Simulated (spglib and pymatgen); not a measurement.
```
Yb3Pd4
1.0
    6.44915     3.72342     1.93387
   -6.44915     3.72342     1.93387
    0.00000    -7.44683     1.93387
Yb Pd
6 8
Direct
  0.39809   0.01226   0.26698
  0.60191   0.98774   0.73302
  0.26698   0.39809   0.01226
  0.73302   0.60191   0.98774
  0.01226   0.26698   0.39809
  0.98774   0.73302   0.60191
  0.00000   0.00000   0.00000
  0.50000   0.50000   0.50000
  0.23886   0.07844   0.54963
  0.76114   0.92156   0.45037
  0.54963   0.23886   0.07844
  0.45037   0.76114   0.92156
  0.07844   0.54963   0.23886
  0.92156   0.45037   0.76114
```

Problem. Compute the reciprocal basis b1, b2, b3 (a_i·b_j = 2π δ_ij).

Solution. rows in 1/Å:
```
 0.4871   0.2812   1.0830
-0.4871   0.2812   1.0830
 0.0000  -0.5625   1.0830
```

Zone volume 0.8903 Å⁻³.

Problem. Reduce the Γ-centred 8×8×8 Monkhorst–Pack mesh by symmetry and time reversal: how many points are left?

Solution. 90 of 512.

Structure: Materials Project mp-1105057, relaxed with DFT. Worked out with spglib and pymatgen to 0.01 Å.
